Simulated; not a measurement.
Potential energy curve for HCl, singlet. Each curve is given relative to its own lowest point near equilibrium.

| R / Å | A | B | C |
|---|---|---|---|
| 0.95 | 78.2 | 78.3 | 78.2 |
| 1.01 | 45.5 | 45.6 | 45.5 |
| 1.10 | 16.4 | 16.5 | 16.4 |
| 1.14 | 9.0 | 9.1 | 9.0 |
| 1.22 | 1.3 | 1.3 | 1.3 |
| 1.26 | 0.1 | 0.1 | 0.1 |
| 1.28 | 0.0 | 0.0 | 0.0 |
| 1.32 | 0.7 | 0.6 | 0.7 |
| 1.33 | 1.0 | 0.9 | 1.0 |
| 1.40 | 4.7 | 4.5 | 4.7 |
| 1.49 | 12.0 | 11.6 | 12.0 |
| 1.57 | 19.8 | 19.3 | 19.8 |
| 1.73 | 37.0 | 36.0 | 37.0 |
| 1.93 | 57.7 | 55.8 | 58.8 |
| 2.10 | 72.9 | 70.0 | 74.7 |
| 2.29 | — | 82.2 | 87.7 |
| 2.59 | — | 94.1 | 97.9 |
| 2.81 | — | 98.7 | 100.5 |
| 3.13 | — | 101.8 | 101.9 |
| 3.51 | — | 103.1 | 102.3 |
| 3.80 | — | 103.5 | 102.5 |
| 4.48 | — | 103.7 | 102.5 |
| 5.07 | — | 103.7 | 102.6 |

Energies in kcal/mol.

Problem. Which curve belongs to which method? The methods are FIC NEVPT4(SD) on CASSCF(8,5)/cc-pVTZ, frozen core; CCSD on RHF/cc-pVTZ, frozen core; CCSD on UHF/cc-pVTZ, frozen core run with an electronic-structure code.

Solution. A is RCCSD; B is NEVPT4(SD); C is UCCSD.

A dash means that the run gave no value there, or that the column was ended at a point which the program doubted or which failed a test of continuity chosen for this set; such a test can also cut sound points.

The T1 diagnostic of CCSD on the restricted reference of RCCSD exceeds 0.045 at 2.81 to 5.07 Å. The unrestricted determinant behind UCCSD is spin-contaminated at 1.73 to 5.07 Å (<S²> up to 1.0, against 0.00 for a pure singlet).
